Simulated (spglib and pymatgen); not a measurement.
**Ti₄Bi₂O₁₁: a form to analyse**

```yaml
crystal:
  lattice:
    - [7.36217, -1.89104, 0.00000]
    - [7.36217, 1.89104, 0.00000]
    - [-6.89987, 0.00000, 7.45588]
  atoms:
    - { symbol: Ti, position: [0.38120, 0.38120, 0.46790] }
    - { symbol: Ti, position: [0.61880, 0.61880, 0.53210] }
    - { symbol: Ti, position: [0.33740, 0.33740, 0.78250] }
    - { symbol: Ti, position: [0.66260, 0.66260, 0.21750] }
    - { symbol: Bi, position: [0.89030, 0.89030, 0.14080] }
    - { symbol: Bi, position: [0.10970, 0.10970, 0.85920] }
    - { symbol: O, position: [0.29120, 0.29120, 0.95010] }
    - { symbol: O, position: [0.70880, 0.70880, 0.04990] }
    - { symbol: O, position: [0.37420, 0.37420, 0.64490] }
    - { symbol: O, position: [0.62580, 0.62580, 0.35510] }
    - { symbol: O, position: [0.56370, 0.56370, 0.66940] }
    - { symbol: O, position: [0.43630, 0.43630, 0.33060] }
    - { symbol: O, position: [0.20090, 0.20090, 0.23950] }
    - { symbol: O, position: [0.79910, 0.79910, 0.76050] }
    - { symbol: O, position: [0.85540, 0.85540, 0.42950] }
    - { symbol: O, position: [0.14460, 0.14460, 0.57050] }
    - { symbol: O, position: [0.50000, 0.50000, 0.00000] }
```

Task: Write the same structure as an XYZ file.

Result: 
```xyz
17
Lattice="7.3622 -1.8910 0.0000 7.3622 1.8910 0.0000 -6.8999 0.0000 7.4559" Properties=species:S:1:pos:R:3 pbc="T T T"
Ti     2.3845     0.0000     3.4886
Ti     5.4400     0.0000     3.9673
Ti    -0.4312     0.0000     5.8342
Ti     8.2556     0.0000     1.6217
Bi    12.1376     0.0000     1.0498
Bi    -4.3131     0.0000     6.4061
O     -2.2678     0.0000     7.0838
O     10.0923     0.0000     0.3720
O      1.0601     0.0000     4.8083
O      6.7644     0.0000     2.6476
O      3.6813     0.0000     4.9910
O      4.1431     0.0000     2.4649
O      1.3056     0.0000     1.7857
O      6.5189     0.0000     5.6702
O      9.6317     0.0000     3.2023
O     -1.8072     0.0000     4.2536
O      7.3622     0.0000     0.0000
```

Structure: Materials Project mp-28962, relaxed with DFT. By spglib and pymatgen, symprec 0.01 Å.
